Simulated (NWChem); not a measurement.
Isomers of C₂H₄ClFSi, each optimised at PBE0/def2-SVP with NWChem, gas phase unless a solvent is named. Flexible species stand in one conformer each, which need not be the lowest. 

A: C=C(F)[SiH2]Cl
B: C=C(Cl)[SiH2]F
C: C=C[SiH](Cl)F
D: F[SiH2]/C=C\Cl

Rank them by SMD solvation free energy in water, PBE0/def2-SVP (kcal/mol), lowest first.

C (0.5), D (0.8), B (1.5), A (2.1)
